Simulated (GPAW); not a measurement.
## STM contrast on 1T-TiSeTe monolayer

Wanted: filled- and empty-state images of 1T-TiSeTe monolayer, with its work function.

Program: GPAW 26.7.0. Level of theory: GPAW, PAW setups; layer in a repeated cell with vacuum, relaxation of atoms and in-plane cell, in the first sound run; inputs show where later runs differ. Results are calculated unless marked as measured.

Report form: the programs' logs are mostly left out.

### 1. Set-up

The cell holds 3 atoms: 1 Te, 1 Ti and 1 Se. Its edges and angles: a = 3.645 Å, b = 3.645 Å, c = 21.534 Å, α = 90.0°, β = 90.0°, γ = 120.0°. Vacuum lies along c.

### 2. Relaxation

Forces are removed first; all later runs use this geometry.

The input, run.py:

```python
import json
import numpy as np
from ase import Atoms
from ase.filters import FrechetCellFilter
from ase.optimize import BFGS
from gpaw import GPAW, PW

slab = Atoms(
    ['Te', 'Ti', 'Se'],
    positions=[
        [1.82250, 1.05222, 9.00000],
        [0.00000, 0.00000, 10.90707],
        [-0.00000, 2.10444, 12.53401]],
    cell=[[3.645, 0.0, 0.0], [-1.8225, 3.15666, 0.0], [0.0, 0.0, 21.534]],
    pbc=[True, True, True])

slab.calc = GPAW(mode=PW(600), xc='PBE', kpts={'size': (9, 9, 1), 'gamma': True},
                 occupations={'name': 'fermi-dirac', 'width': 0.05}, nbands='160%',
                 convergence={'density': 1e-05}, maxiter=200,
                 symmetry={'tolerance': 1e-3}, txt='slab.txt')
result = {}
# The in-plane cell is free; stress needs a cell that repeats along all three vectors
path = []
opt = BFGS(FrechetCellFilter(slab, mask=[1, 1, 0, 0, 0, 1]), maxstep=0.2)
opt.attach(lambda: path.append((slab.get_potential_energy(), slab.positions.tolist(), slab.get_forces().tolist())))
result['relaxed'] = bool(opt.run(fmax=0.02, steps=45))
result['path'] = path
result['cell'] = slab.cell.tolist()
print('in-plane lattice', slab.cell.cellpar().round(4)[[0, 1, 5]])
energy = slab.get_potential_energy()
fermi = slab.calc.get_fermi_level()
v = slab.calc.get_electrostatic_potential().mean((0, 1)) - fermi
n = slab.calc.get_pseudo_density().mean((0, 1))
L = slab.cell[2, 2]
z = np.arange(len(v)) * L / len(v)
low, high = slab.positions[:, 2].min(), slab.positions[:, 2].max()
below, above = np.interp([low - 6.8, high + 6.8], z, v)
slopes = [np.interp(x, z, np.gradient(v, z)) for x in (low - 6.8, high + 6.8)]
eps = np.array([[slab.calc.get_eigenvalues(k, s) for k in range(len(slab.calc.get_ibz_k_points()))]
                for s in range(slab.calc.get_number_of_spins())]) - fermi
top, bottom = eps[eps < 0].max(), eps[eps > 0].min()
dipole = slab.get_dipole_moment()[2]
print(f'energy {energy:.4f} eV, Fermi level {fermi:.4f} eV, dipole {dipole:.5f} e A')
print(f'potential 6.8 A off the faces, from the Fermi level: lower {below:.4f} eV, upper {above:.4f} eV')
print(f'slope of the potential there: lower {slopes[0]:.5f}, upper {slopes[1]:.5f} eV/A')
print(f'nearest levels on the mesh: {top:.4f} and {bottom:.4f} eV')
print('magnetic moment', round(slab.get_magnetic_moment(), 3))
result.update(energy=energy, fermi=fermi, dipole=dipole, below=below, above=above, slopes=slopes, edges=[top, bottom],
              z=z.tolist(), v=v.tolist(), n=n.tolist(), positions=slab.positions.tolist(),
              forces=slab.get_forces(apply_constraint=False).tolist(), moments=slab.get_magnetic_moments().tolist())
json.dump(result, open('result.json', 'w'))
```

The run is started by

```sh
$ OMP_NUM_THREADS=1 OPENBLAS_NUM_THREADS=1 python run.py
```

Elapsed: 6.4 min, on 1 thread of Arm Neoverse V2, shared host; peak memory 0.37 GiB.

Numbers from this step:

```yaml
dipole_along_the_normal: -0.01753 e·Å
levels_nearest_the_fermi_level_on_the_mesh: -0.03247, 0.003505 eV from the Fermi level
```

The electrostatic potential energy of an electron (without an applied field's), less the Fermi level, planar mean by z:

```csv
z (Å),"electrostatic potential energy of an electron (without an applied field's), less the Fermi level, planar mean (eV)"
0.0,4.94
0.5,4.93
1.0,4.93
1.5,4.92
2.0,4.91
2.5,4.91
3.0,4.90
3.5,4.89
4.0,4.89
4.5,4.88
5.0,4.87
5.5,4.87
6.0,4.85
6.5,4.81
7.0,4.68
7.5,4.14
8.0,2.00
8.5,-5.59
9.0,-18.4
9.5,-11.7
10.0,-3.06
10.5,-6.50
11.0,-12.5
11.5,-6.50
12.0,-9.74
12.5,-15.1
13.0,-1.78
13.5,3.47
14.0,4.69
14.5,4.95
15.0,5.01
15.5,5.01
16.0,5.01
16.5,5.00
17.0,5.00
17.5,4.99
18.0,4.98
18.5,4.98
19.0,4.97
19.5,4.96
20.0,4.96
20.5,4.95
21.0,4.95
```

The pseudo valence density, planar mean oscillates, so the rows of the table below give means over windows of 1 Å about each position, cut where the curve ends. Its maxima inside the range that stand out by 2 % of the span (Å: e/Å³): 8.6: 0.283, 9.6: 0.331, 11.0: 1.07, 12.7: 0.327. Its minima: 9.1: 0.103, 10.2: 0.281, 12.4: 0.192.

Table of pseudo valence density, planar mean by z; means over each step:

```csv
z (Å),"pseudo valence density, planar mean (e/Å³)"
5,3.7e-5
6,6.3e-4
7,0.0107
8,0.130
9,0.201
10,0.327
11,0.821
12,0.352
13,0.223
14,0.0262
15,0.00123
16,5.8e-5
```

The relaxation lowered the energy of the cell by 0.161 eV (energies extrapolated to zero smearing; the optimiser's log prints free energies). The largest force left on a free atom is 0.0039 eV/Å.

### 3. The slab's potential

With the geometry fixed, the planar mean of the potential gives the vacuum level on each side.

This step: GPAW, PAW setups; slab in vacuum (GPAW 26.7.0).

The cell differs from the one that the last finished run ended in (c 21.534 → 21.285 Å).

The input, run.py:

```python
import json
import numpy as np
from ase import Atoms
from ase.dft.stm import STM
from gpaw import GPAW, PW

slab = Atoms(
    ['Te', 'Ti', 'Se'],
    positions=[
        [1.81999, 1.05077, 9.00000],
        [0.00000, -0.00000, 10.85767],
        [0.00000, 2.10155, 12.28555]],
    cell=[[3.63999, 0.0, 0.0], [-1.81999, 3.15232, 0.0], [0.0, 0.0, 21.2855]],
    pbc=[True, True, False])

slab.calc = GPAW(mode=PW(400), xc='PBE', kpts={'size': (9, 9, 1), 'gamma': True},
                 occupations={'name': 'fermi-dirac', 'width': 0.05}, nbands='160%',
                 convergence={'density': 1e-05}, maxiter=200,
                 poissonsolver={'dipolelayer': 'xy'},
                 symmetry={'tolerance': 1e-3}, txt='slab.txt')
result = {}
energy = slab.get_potential_energy()
fermi = slab.calc.get_fermi_level()
v = slab.calc.get_electrostatic_potential().mean((0, 1)) - fermi
n = slab.calc.get_pseudo_density().mean((0, 1))
L = slab.cell[2, 2]
z = np.arange(len(v)) * L / len(v)
low, high = slab.positions[:, 2].min(), slab.positions[:, 2].max()
below, above = np.interp([low - 6.8, high + 6.8], z, v)
slopes = [np.interp(x, z, np.gradient(v, z)) for x in (low - 6.8, high + 6.8)]
eps = np.array([[slab.calc.get_eigenvalues(k, s) for k in range(len(slab.calc.get_ibz_k_points()))]
                for s in range(slab.calc.get_number_of_spins())]) - fermi
top, bottom = eps[eps < 0].max(), eps[eps > 0].min()
dipole = slab.get_dipole_moment()[2]
print(f'energy {energy:.4f} eV, Fermi level {fermi:.4f} eV, dipole {dipole:.5f} e A')
print(f'potential 6.8 A off the faces, from the Fermi level: lower {below:.4f} eV, upper {above:.4f} eV')
print(f'slope of the potential there: lower {slopes[0]:.5f}, upper {slopes[1]:.5f} eV/A')
print(f'nearest levels on the mesh: {top:.4f} and {bottom:.4f} eV')
print('magnetic moment', round(slab.get_magnetic_moment(), 3))
result.update(energy=energy, fermi=fermi, dipole=dipole, below=below, above=above, slopes=slopes, edges=[top, bottom],
              z=z.tolist(), v=v.tolist(), n=n.tolist(), positions=slab.positions.tolist(),
              forces=slab.get_forces(apply_constraint=False).tolist(), moments=slab.get_magnetic_moments().tolist())

# Images need the states of the whole zone, up to time reversal
slab.calc = slab.calc.fixed_density(symmetry={'point_group': False}, txt='states.txt', nbands='220%',
                                    convergence={'bands': 'CBM+0.8'})
stm = STM(slab)
result['stm'] = []
for bias in [-0.5, 0.5]:
    height = high + 3.0
    current = stm.get_averaged_current(bias, height)
    x, y, h = stm.scan(bias, current)
    i, f = divmod(height / L * stm.ldos.shape[2], 1)
    I = abs((1 - f) * stm.ldos[:, :, int(i)] + f * stm.ldos[:, :, int(i) + 1])
    print(f'bias {bias} V: mean current at 3.0 A {current:.4e}, corrugation {np.ptp(h):.4f} A')
    result['stm'].append(dict(bias=bias, current=current, h=(h - high).tolist(), I=I.tolist()))
json.dump(result, open('result.json', 'w'))
```

Wall time 82 s (1 thread); peak memory 0.36 GiB.

This step gave:

```yaml
dipole_along_the_normal: -0.01303 e·Å
levels_nearest_the_fermi_level_on_the_mesh: -0.03209, 0.002796 eV from the Fermi level
upper_work_function: 5.040 eV
lower_work_function: 4.838 eV
corrugation_minus_0p5: 0.9685 Å
corrugation_0p5: 0.8809 Å
```

Electrostatic potential energy of an electron (without an applied field's), less the Fermi level, planar mean against z:

z (Å), electrostatic potential energy of an electron (without an applied field's), less the Fermi level, planar mean (eV) and a bar from the least value:
```
      0.0        4.9 ##############################
      0.5        4.8 ##############################
      1.0        4.8 ##############################
      1.5        4.8 ##############################
      2.0        4.8 ##############################
      2.5        4.8 ##############################
      3.0        4.8 ##############################
      3.5        4.8 ##############################
      4.0        4.8 ##############################
      4.5        4.8 ##############################
      5.0        4.8 ##############################
      5.5        4.8 ##############################
      6.0        4.8 ##############################
      6.5        4.8 ##############################
      7.0        4.6 #############################
      7.5        3.9 #############################
      8.0        1.1 #########################
      8.5       -8.2 #############
      9.0      -19.0 
      9.5       -9.1 ############
     10.0       -2.8 ####################
     10.5       -8.3 #############
     11.0      -11.8 #########
     11.5       -5.8 ################
     12.0      -12.1 #########
     12.5      -12.6 ########
     13.0       -0.1 ########################
     13.5        3.9 #############################
     14.0        4.8 ##############################
     14.5        5.0 ##############################
     15.0        5.0 ##############################
     15.5        5.0 ##############################
     16.0        5.0 ##############################
     16.5        5.0 ##############################
     17.0        5.0 ##############################
     17.5        5.0 ##############################
     18.0        5.0 ##############################
     18.5        5.0 ##############################
     19.0        5.0 ##############################
     19.5        5.0 ##############################
     20.0        5.0 ##############################
     20.5        5.0 ##############################
     21.0        5.0 ##############################
```

The pseudo valence density, planar mean oscillates, so the rows of the table below give means over windows of 1 Å about each position, cut where the curve ends. Its maxima inside the range that stand out by 2 % of the span (Å: e/Å³): 8.5: 0.283, 9.6: 0.331, 10.9: 1.08, 12.8: 0.311. Its minima: 8.9: 0.104, 10.0: 0.276, 12.3: 0.198.

Table of pseudo valence density, planar mean by z; means over each step:

z (Å), pseudo valence density, planar mean (e/Å³) and a bar:
```
        5       0.00 
        6       0.00 
        7       0.01 #
        8       0.15 ######
        9       0.21 ########
       10       0.36 ##############
       11       0.80 ##############################
       12       0.33 ############
       13       0.20 ########
       14       0.02 #
       15       0.00 
       16       0.00
```

Tip height over the top atom over a1 and a2. Sample bias -0.5 V, constant current at the mean current 3.0 Å over the top atom.

Values in Å, 12 rows by 16 columns, each cell a mean:
```
2.40 2.54 2.72 2.88 2.99 3.08 3.14 3.17 3.16 3.12 3.05 2.97 2.84 2.67 2.49 2.37
2.59 2.76 2.91 3.02 3.11 3.18 3.22 3.22 3.20 3.15 3.07 2.97 2.84 2.67 2.54 2.49
2.83 2.96 3.07 3.16 3.21 3.24 3.25 3.25 3.22 3.16 3.07 2.97 2.84 2.71 2.65 2.70
2.97 3.07 3.16 3.22 3.25 3.26 3.26 3.25 3.21 3.14 3.05 2.95 2.84 2.76 2.76 2.84
3.06 3.15 3.21 3.24 3.25 3.26 3.25 3.23 3.17 3.09 3.00 2.91 2.83 2.82 2.87 2.96
3.10 3.17 3.21 3.22 3.23 3.23 3.21 3.18 3.11 3.03 2.95 2.88 2.84 2.86 2.93 3.01
3.07 3.11 3.14 3.15 3.15 3.13 3.10 3.06 3.00 2.93 2.88 2.85 2.85 2.89 2.95 3.01
3.00 3.03 3.04 3.05 3.04 3.02 2.99 2.96 2.91 2.87 2.85 2.84 2.85 2.88 2.93 2.97
2.86 2.87 2.87 2.87 2.87 2.86 2.85 2.84 2.84 2.85 2.85 2.84 2.84 2.83 2.84 2.85
2.68 2.67 2.67 2.69 2.72 2.76 2.80 2.84 2.88 2.89 2.89 2.87 2.83 2.78 2.74 2.71
2.43 2.42 2.48 2.57 2.68 2.80 2.88 2.95 2.98 2.98 2.96 2.91 2.83 2.73 2.60 2.50
2.32 2.37 2.50 2.66 2.81 2.92 3.00 3.05 3.07 3.05 3.01 2.94 2.83 2.69 2.53 2.38
```
Columns: a1 from 0 to 0.944; rows upwards: a2 from 0 to 0.944.

Local density of states summed over the bias window over a1 and a2. Sample bias -0.5 V, constant height 3.0 Å over the top atom.

Ten even steps from '0' (0.32 × 1e-6 arbitrary) to '9' (7.61 × 1e-6 arbitrary):
```
000123455554321000
001235667665321000
112356788765321100
123567898765321101
235679999765321111
346789998764321112
456899998654322223
457889887543222223
556777765543222234
456666654432222234
445555443322222233
333333332222222223
222222222222222222
111111122222222211
100111122222222111
000001122333221100
000011233443321100
000112344544321100
```
Columns: a1 from 0 to 0.944; rows upwards: a2 from 0 to 0.944.

Tip height over the top atom over a1 and a2. Sample bias 0.5 V, constant current at the mean current 3.0 Å over the top atom.

Ten even steps from '_' (2.36 Å) to '@' (3.24 Å):
```
__..--++**####%%%%%%%%####**++--..__
::--==**##%%%%@@@@@@%%%%##**==--::..
--++**##%%@@@@@@@@@@@@%%##**++--::::
++**##%%@@@@@@@@@@@@@@%%##**++==--==
**##%%@@@@@@@@@@@@@@@@%%##**++====++
####%%@@@@@@@@@@@@@@%%####**++++++**
##%%@@@@@@@@@@@@@@@@%%##****++++****
%%%%@@@@@@@@@@@@@@%%%%##**++++++**##
%%%%@@@@@@@@@@@@%%%%##****++++****##
%%%%%%@@@@@@%%%%%%##****++++++****##
####%%%%%%%%######******++++******##
##############******++++++++++******
****************++++++++++++++++****
++++==++++++++++++++++**++++++++++++
--------====++++++********++++++====
::..::::--==++**************++==--::
____..::==++****########****++==::..
____::--++**####%%%%%%####**++--::__
```
Columns: a1 from 0 to 0.944; rows upwards: a2 from 0 to 0.944.

Local density of states summed over the bias window over a1 and a2. Sample bias 0.5 V, constant height 3.0 Å over the top atom.

Ten even steps from '_' (0.55 × 1e-5 arbitrary) to '@' (3.93 × 1e-5 arbitrary):
```
____....::--==++****++==--::....____
__....::--++****##****++--::....____
....::==++**##%%%%##**++==::....____
..::--++**##%%@@%%##**++--::........
::--++**##@@@@@@@@##**++--::........
--==**##%%@@@@@@%%##**==--::::..::::
==++**%%@@@@@@@@%%**++==--::::::::--
==**##%%%%@@%%%%##**==--::::::::::--
++****########****++==--::::::::--==
==++**********++====--::::::::::--==
====++++++++====----::::::::::::----
------==--------::::::::::::::::::--
::::::::::::::::::::::::::::::::::::
............::::::::::::::::::::::..
..............::::::::::::::::......
________....::::::------::::::....__
________....::----====----::....____
______....::--====++====--::....____
```
Columns: a1 from 0 to 0.944; rows upwards: a2 from 0 to 0.944.

The potential is flat to 2.4e-5 eV/Å where it is read, so the vacuum is wide enough.

### 4. A changed run

One more run, with changed settings.

run.py: that of step 3 with these lines changed.

```diff
@@ -3,3 +3,2 @@
 from ase import Atoms
-from ase.dft.stm import STM
 from gpaw import GPAW, PW
@@ -15,5 +14,5 @@
 
-slab.calc = GPAW(mode=PW(400), xc='PBE', kpts={'size': (9, 9, 1), 'gamma': True},
+slab.calc = GPAW(mode=PW(400), xc='PBE', kpts={'size': (1, 1, 1), 'gamma': True},
                  occupations={'name': 'fermi-dirac', 'width': 0.05}, nbands='160%',
-                 convergence={'density': 1e-05}, maxiter=200,
+                 convergence={'density': 1e-05}, maxiter=50,
                  poissonsolver={'dipolelayer': 'xy'},
@@ -42,16 +41,2 @@
               forces=slab.get_forces(apply_constraint=False).tolist(), moments=slab.get_magnetic_moments().tolist())
-
-# Images need the states of the whole zone, up to time reversal
-slab.calc = slab.calc.fixed_density(symmetry={'point_group': False}, txt='states.txt', nbands='220%',
-                                    convergence={'bands': 'CBM+0.8'})
-stm = STM(slab)
-result['stm'] = []
-for bias in [-0.5, 0.5]:
-    height = high + 3.0
-    current = stm.get_averaged_current(bias, height)
-    x, y, h = stm.scan(bias, current)
-    i, f = divmod(height / L * stm.ldos.shape[2], 1)
-    I = abs((1 - f) * stm.ldos[:, :, int(i)] + f * stm.ldos[:, :, int(i) + 1])
-    print(f'bias {bias} V: mean current at 3.0 A {current:.4e}, corrugation {np.ptp(h):.4f} A')
-    result['stm'].append(dict(bias=bias, current=current, h=(h - high).tolist(), I=I.tolist()))
 json.dump(result, open('result.json', 'w'))
```

The job ended after 5.4 s (1 thread; peak memory 0.17 GiB).

The run finished. A setting was moved off its sound value on purpose, so it serves as a test and not as the result.

The fault put into the input: one k-point (kpts = [1, 1]).

Side by side:

```csv
quantity,this run,sound run,difference
dipole along the normal (e·Å),0.033660,-0.013026,0.0467
upper work function (eV),4.3359,5.0402,-0.704
lower work function (eV),4.8696,4.8376,0.0320
```

The two runs differ clearly in the upper work function: 4.34 eV against 5.04 eV.

### 5. Outcome

- work function, upper and lower face: 5.040 and 4.838 eV
- dipole along the normal: -0.0130 e Å
- corrugation at -0.5 V: 0.969 Å
- corrugation at 0.5 V: 0.881 Å

In words: The tip height varies by 0.88 to 0.97 Å over the cell, much the same at every bias tried. Negative sample bias images filled states, positive bias empty ones. The two faces differ by 0.20 eV, the step that the slab's dipole makes (e p/(ε0 A) gives 0.21 eV), so the dipole layer is needed. The images are of Tersoff-Hamann type: an s-wave tip, no tip-sample forces, heights closer than in a microscope. The relaxation of atoms and cell ran in a fully periodic cell without the dipole layer, so the atoms of this polar layer felt a small spurious field. The runs had no spin polarisation, so a magnetic state, which thin layers of d-metal atoms can have, wasn't tested. The layer's cell and atoms come from the relaxation; spin-orbit coupling and temperature are left out.

[Logs are printed without paths, hosts, clocks, repeated set-up lines and the standing remarks that a program may print on its own settings, such as how far it seeks lower states.]

[Hosts, paths, dates, database ids (printed as entryN), source tags and the programs' standing remarks are cut or masked in the printed files.]
